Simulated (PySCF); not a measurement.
Level of theory: PBE-D3(BJ)/def2-TZVP // r2SCAN-D4/def2-TZVP (PySCF). Gas-phase values, no solvent. One relaxed conformer stands for a flexible species; it need not be the lowest. Excitations are Tamm–Dancoff values on a coarser integration grid. The basis has no diffuse functions, so Rydberg states are missing or too high.

Reference species (SMILES): `NCNC=O` (neutral, multiplicity 1).

The HOMO–LUMO gap is 5.08 eV. The S1 excitation (TDA) comes out as 5.23 eV and the S1–T1 gap (TDA) is 0.39 eV.

Changed species: `OCN/C=N/[H]`.

Q: Predict the effect on the HOMO–LUMO gap, S1 excitation (TDA) and S1–T1 gap (TDA).

A: the HOMO–LUMO gap goes up by 0.11 eV, to 5.19 eV; the S1 excitation (TDA) rises by 0.40 eV, to 5.63 eV; the S1–T1 gap (TDA) rises by 0.63 eV, to 1.02 eV.
